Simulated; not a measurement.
Input and output of a self-consistent single point for a (001) slab of KCl (cut from a parent of space group no. 225; 8 atoms in the cell) (unnamed code).

Method: PBE (plane waves, PAW; the unnamed code).

The change in words: vacuum of 5 angstrom (first run: 14 Å). Reference geometry:
```
CELL_PARAMETERS angstrom
      4.43436     0.00000     0.00000
     -4.43436     4.43436     0.00000
      0.00000     0.00000    23.40668
ATOMIC_POSITIONS crystal
  Cl 0.00000 0.50000 0.43302
  Cl 0.00000 0.00000 0.29906
  Cl 0.00000 0.50000 0.70094
  Cl 0.00000 0.00000 0.56698
  K  0.00000 0.00000 0.43302
  K  0.00000 0.50000 0.29906
  K  0.00000 0.00000 0.70094
  K  0.00000 0.50000 0.56698
```

Reference input (self-consistent single point, DFT, PBE, plane waves, default PAW files): basis.ecutwfc = 30.9 Ry; kpoints.mp_grid.grid = 7 7 1; hamiltonian.xc = pbe; hamiltonian.pseudopotentials = {kind: paw} (the program's default PAW files); scf.occupations.method = fermi_dirac; scf.occupations.width = 0.0015 Ry. This run's input differs from it in these lines:

Input for the unnamed code:
```diff
@@ -5,12 +5,12 @@
     - [-4.43435900, 4.43435900, 0.00000000]
-    - [0.00000000, 0.00000000, 23.40667800]
+    - [0.00000000, 0.00000000, 14.40667600]
   atoms:
-    - { symbol: Cl, position: [0.00000000, 0.50000000, 0.43301700] }
-    - { symbol: Cl, position: [0.00000000, 0.00000000, 0.29906000] }
-    - { symbol: Cl, position: [0.00000000, 0.50000000, 0.70094000] }
-    - { symbol: Cl, position: [0.00000000, 0.00000000, 0.56697900] }
-    - { symbol: K, position: [0.00000000, 0.00000000, 0.43301700] }
-    - { symbol: K, position: [0.00000000, 0.50000000, 0.29906000] }
-    - { symbol: K, position: [0.00000000, 0.00000000, 0.70094000] }
-    - { symbol: K, position: [0.00000000, 0.50000000, 0.56697900] }
+    - { symbol: Cl, position: [0.00000000, 0.50000000, 0.39117200] }
+    - { symbol: Cl, position: [0.00000000, 0.00000000, 0.17353100] }
+    - { symbol: Cl, position: [0.00000000, 0.50000000, 0.82646900] }
+    - { symbol: Cl, position: [0.00000000, 0.00000000, 0.60882100] }
+    - { symbol: K, position: [0.00000000, 0.00000000, 0.39117200] }
+    - { symbol: K, position: [0.00000000, 0.50000000, 0.17353100] }
+    - { symbol: K, position: [0.00000000, 0.00000000, 0.82646900] }
+    - { symbol: K, position: [0.00000000, 0.50000000, 0.60882100] }
 basis:
```

Output (repeated stretches shortened):

```
SCF iter   1: F=—  HF=-10484.636085 eV  |F-HF|=—  |Δ(HF+E_count)|=         —  Δρ=3.78e-4  dr2=8.06e-4  ethr=1.77e-3  ⟨swp⟩=9.2  Hψ=1964  notcnv=0
all-band conjugate gradients solve this SCF's bands
preconditioner: auto → Resta (q_TF=auto, 2.129 Å⁻¹)
SCF iter   2: F=—  HF=-10484.633064 eV  |F-HF|=—  |Δ(HF+E_count)|=   3.02e-3  Δρ=1.44e-4  dr2=1.15e-4  ethr=1.26e-6  ⟨swp⟩=2.6  Hψ=857  notcnv=0  defer=17
   [... lines left out ...]
SCF iter   4: F=—  HF=-10484.632762 eV  |F-HF|=—  |Δ(HF+E_count)|=   3.17e-4  Δρ=1.41e-5  dr2=1.07e-6  ethr=3.36e-8  ⟨swp⟩=2.0  Hψ=640  notcnv=0  defer=17
iter 5 did not close the SCF: its close was put off for the readings that it lacked (scf_convergence_deferred on its scf_iter line)
SCF iter   5: F=-10484.632762 eV  HF=-10484.632762 eV  |F-HF|=2.76e-8  |Δ(HF+E_count)|=   3.37e-7  Δρ=4.31e-6  dr2=8.72e-8  ethr=1.67e-9  ⟨swp⟩=2.4  Hψ=564  notcnv=0  defer=17
SCF iter   6: F=-10484.632762 eV  HF=-10484.632762 eV  |F-HF|=2.66e-10  |Δ(HF+E_count)|=   5.09e-8  Δρ=9.96e-7  dr2=3.61e-9  ethr=1.36e-10  ⟨swp⟩=8.2  Hψ=1585  notcnv=0
SCF 1 converged in 6 iterations: F = -10484.632762 eV  dr2 = 3.61e-9
Free energy (F): -10484.632762 eV
Internal energy: -10484.632762 eV  (E = F + TS)
E sigma→0 (E₀):  -10484.632762 eV
Fermi energy:    2.437741 eV
--- Forces (eV/Å), atoms counted from 1 ---
  atom   1  Cl     0.00000000     0.00000000    -0.02412416
  atom   2  Cl     0.00000000     0.00000000    -0.11546134
  atom   3  Cl     0.00000000     0.00000000     0.11546134
  atom   4  Cl     0.00000000     0.00000000     0.02412416
  atom   5  K      0.00000000     0.00000000    -0.01250870
  atom   6  K      0.00000000     0.00000000    -0.02471286
  atom   7  K      0.00000000     0.00000000     0.02471286
  atom   8  K      0.00000000     0.00000000     0.01250870
--- Stress (GPa, compression-positive) ---
        0.432231       0.000000       0.000000
        0.000000       0.432231       0.000000
        0.000000       0.000000       0.381170
  P = ⅓ Tr σ = 0.4152 GPa (4.152 kbar)
  The stress holds the Pulay correction. Without it, at fixed plane waves, as pw.x and ABINIT print it: P = 0.4141 GPa
```

The run converged in 6 iterations. Against the reference run the free energy goes down by 4.7 meV/atom, the largest force goes from 0.095 to 0.115 eV/Å and the gap on the mesh goes from 4.980 to 4.751 eV.

The starting cell has typed, rounded lattice constants, without a prior relaxation at this level. The slab is cut from that crystal, and its faces are unrelaxed. Its lattice was rescaled by up to half a per cent. Spin polarisation is off, though cut faces can carry moments; a gap of a slab can lie between surface states.
